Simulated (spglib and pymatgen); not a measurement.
This cell was written in a non-standard basis with a shifted origin.

```
CELL_PARAMETERS angstrom
      5.39704    -4.14252     0.00000
      5.39704    -4.14252    -5.30989
     10.79409     0.00000     0.00000
ATOMIC_POSITIONS crystal
  Ba 0.01456 0.31272 0.32786
  Ba 0.85716 0.81272 0.65656
  Zn 0.93586 0.06272 0.19427
  Zn 0.64100 0.81272 0.07055
  Zn 0.64100 0.81272 0.45873
  Zn 0.43586 0.56272 0.79015
  Zn 0.84538 0.31272 0.91245
  Zn 0.23072 0.31272 0.52569
  Zn 0.02634 0.81272 0.07197
  Zn 0.23072 0.31272 0.91387
  Zn 0.93586 0.06272 0.79015
  Zn 0.43586 0.56272 0.19427
```

Reduce this cell to its standard setting and name the space group.

Orthorhombic, point group mmm, Pearson symbol oS24; the primitive cell holds 12 atoms. Sites, in one of the equivalent choices of origin:

Space group Cmcm (No. 63); a = 10.7941 Å, b = 8.2850 Å, c = 5.3099 Å, α = β = γ = 90.00°

```
atom  site  symmetry       x       y       z
----  ----  --------  ------  ------  ------
Ba      4c       m2m  0.0000  0.6643  0.2500
Zn      8e       2..  0.2021  0.0000  0.0000
Zn      4c       m2m  0.0000  0.0798  0.2500
Zn      8g       ..m  0.1941  0.2724  0.2500
```

The structure is the DFT-relaxed one (GGA, GGA+U or r2SCAN) of Materials Project entry mp-303. Analysis: spglib and pymatgen, 0.01 Å.
